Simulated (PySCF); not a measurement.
Gas-phase reaction: 2 AlF3.NH3 = Al2H6 + N2 + 3 F2

Computed with PySCF and rigid-rotor harmonic-oscillator thermochemistry at 1 bar. † marks an energy on the PBE0/def2-TZVP geometry and frequencies; other levels use their own. CCSD(T) freezes the core. 6-31G* has spherical d functions here. All species are closed-shell singlets. B3LYP is the form with VWN-RPA correlation. Adducts (AlF3.NH3) have no counterpoise correction, and HF, PBE, BLYP, B3LYP and PBE0 lack dispersion. AlF3.NH3, Al2H6: computed as isolated molecules; such fragments, hydroxides, amides, oligomers or adducts are transient or little studied in the gas. CCSD(T) isn't extrapolated to the basis-set limit; its ΔH°(298 K) is 2818.1 kJ in def2-SVP and 2900.3 kJ in def2-TZVPP. The harmonic model lacks anharmonicity and excited electronic states, which grow with temperature; levels with a mode under 35 cm⁻¹ are left out. Soft modes under 120 cm⁻¹ make the harmonic entropy rough for AlF3.NH3.

| level | ΔE electronic, kJ | ΔH°(298 K), kJ | ΔS°(298 K), J/K | ΔG°(2500 K), kJ |
|---|---|---|---|---|
| B3LYP/6-31G* | 2873 | 2782 | 381 | 1845 |
| CCSD(T)/def2-SVP† | 2908 | 2818 | 371 | 1910 |
| CCSD(T)/def2-TZVPP† | 2990 | 2900 | 371 | 1992 |
| HF/def2-TZVP† | 3095 | 3005 | 371 | 2097 |
| M06-2X/def2-TZVP† | 3094 | 3004 | 371 | 2096 |
| PBE/def2-TZVP† | 2853 | 2763 | 371 | 1854 |
| PBE0/def2-QZVP† | 3009 | 2919 | 371 | 2011 |
| PBE0/def2-TZVP | 2974 | 2884 | 371 | 1975 |
| r2SCAN/def2-TZVP† | 3002 | 2913 | 371 | 2004 |
| ωB97X-V/def2-TZVP† | 2965 | 2875 | 371 | 1967 |
ΔH° is lowest at PBE/def2-TZVP† and highest at HF/def2-TZVP†. No reference value is set beside these.
